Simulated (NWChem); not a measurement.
Molecule: C3H3F3; SMILES C(=C/C(F)F)/F

```xyz
9

F      0.6805     2.1075     0.0000
C     -0.5661     1.6006     0.0000
C     -0.8043     0.2943     0.0000
C      0.2675    -0.7425     0.0000
F      0.1317    -1.5487     1.1008
F      0.1317    -1.5487    -1.1008
H     -1.3245     2.3772     0.0000
H     -1.8308    -0.0573     0.0000
H      1.2778    -0.3257     0.0000
```
Atoms are numbered in this order, from 1.

Program: NWChem. Pople sets run with spherical d functions. Structure relaxed at the B3LYP/6-31G* (spherical d) level.

For level Hartree-Fock/6-31G*:

- highest occupied level (eV) = -11.01
- orbital gap (eV) = 15.07
- dipole (D) = 2.53

Question: Estimate the same quantities for level PBE/6-31G*.

Answer: The highest occupied level (eV) is -6.53 and the orbital gap (eV) is 5.50. The dipole (D) comes out as 1.96.
